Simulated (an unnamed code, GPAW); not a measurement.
# Polarising Ta2NO2 MXene monolayer with a field along the normal

The dipole of the cell at several fields, atoms fixed. What does the strongest field give, and what length does the slope stand for?

How it was computed: GPAW 26.7.0, plane waves (500 eV), PAW setups, PBE, 12×12 mesh, a dipole layer in the vacuum; geometry relaxed without an applied field with the unnamed code. The cell's area is 8.51 Å², and e/ε0 = 180.95 V Å.

The runs, one held back:

```
field (V/Å)  dipole (e Å)
       −0.2       −0.0519
       −0.1       −0.0260
      −0.05       −0.0130
       0.05        0.0130
        0.1        0.0260
        0.2        0.0519
        0.3             ?
```

To predict: What is the dipole at 0.3 V/Å?

**Working.** A line through the 6 points has the slope α = 0.260 e Å per V/Å and the intercept p₀ = 0.0000 e Å (r.m.s. residual 2.8e−05). At 0.3 V/Å it gives p = 0.0000 + 0.260 × 0.3 = 0.0779 e Å; the run gives 0.0779 e Å, so the response stays linear to 0.0 % of the induced part. Dividing by ε0 and the area: α/(ε0 A) = 0.260 × 180.95 / 8.51 = 5.52 Å, against 4.55 Å between the outer nuclei.

**Limits.** This is the electronic response alone; ions that move would add to it in polar layers. Spin-polarised runs started from parallel moments; another order may lie lower. Spin-orbit coupling is left out, which matters for the heavier atoms here.

Measured cost of this study's runs, whether or not they are used above (PBE, spin-polarised, Ta2NO2, 5 atoms), on shared hosts:

| program | run | k-mesh | cutoff | hardware | runs | wall time |
| --- | --- | --- | --- | --- | --- | --- |
| unnamed code | cell relaxation | 12×12×1 | 420 eV | 4 threads of AMD EPYC 9R14 (Zen 4) | 1 | 24 s |

[Logs are printed without paths, hosts, clocks, repeated set-up lines and the standing remarks that a program may print on its own settings, such as how far it seeks lower states.]
